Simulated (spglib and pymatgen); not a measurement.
## LiH$_{2}$IO in Pmma

Space group Pmma (No. 51); a = 6.434 Å, b = 4.397 Å, c = 5.620 Å, α = 90.00°, β = 90.00°, γ = 90.00°

```json
[
 {"atom": "Li", "site": "2b", "symmetry": ".2/m.", "x": "0.0000", "y": "0.5000", "z": "0.0000"},
 {"atom": "H", "site": "4k", "symmetry": "m..", "x": "0.2500", "y": "0.3245", "z": "0.6472"},
 {"atom": "I", "site": "2e", "symmetry": "mm2", "x": "0.2500", "y": "0.0000", "z": "0.2546"},
 {"atom": "O", "site": "2f", "symmetry": "mm2", "x": "0.7500", "y": "0.5000", "z": "0.2430"}
]
```

**Question.** Generate every atomic position in the conventional cell.

**Answer.** 10 atoms, in fractional coordinates:

```tsv
atom	x	y	z
Li	0.0000	0.5000	0.0000
Li	0.5000	0.5000	0.0000
H	0.2500	0.3245	0.6472
H	0.2500	0.6755	0.6472
H	0.7500	0.3245	0.3528
H	0.7500	0.6755	0.3528
I	0.2500	0.0000	0.2546
I	0.7500	0.0000	0.7454
O	0.2500	0.5000	0.7570
O	0.7500	0.5000	0.2430
```

Structure: Materials Project mp-1180504, relaxed with DFT. By spglib and pymatgen, symprec 0.01 Å.
